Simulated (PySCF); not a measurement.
Gas-phase reaction: AlH + O = AlOH

Computed with PySCF and rigid-rotor harmonic-oscillator thermochemistry at 1 bar. 'Table' is the NASA 1993 thermochemical table (part measured, part estimated). After a fit of one offset per element over all species, the range-separated, M06-2X, PBE0/def2-QZVP and CCSD(T)/def2-TZVPP enthalpies, where run, lie to one side of the table for AlH (-36 kJ/mol): a fault of the table's entry, another state or a shared error of the levels is possible; this was not checked at source. † marks an energy on the PBE0/def2-TZVP geometry and frequencies; other levels use their own. CCSD(T) freezes the core. Open shells (unrestricted): O (multiplicity 3); the rest are closed-shell singlets. Spin-orbit splitting is ignored; it lowers the true energy and changes the entropy of O. CCSD(T) isn't extrapolated to the basis-set limit. The table's entry may be an old estimate for AlH, AlOH (not checked at source).

CCSD(T)/def2-SVP† gives ΔH°(298 K) = -610.1 kJ.

Question: What does PBE/def2-SVP give, and where does the table lie?

Answer: PBE/def2-SVP: -688.7 kJ. Table: -688.5 kJ.
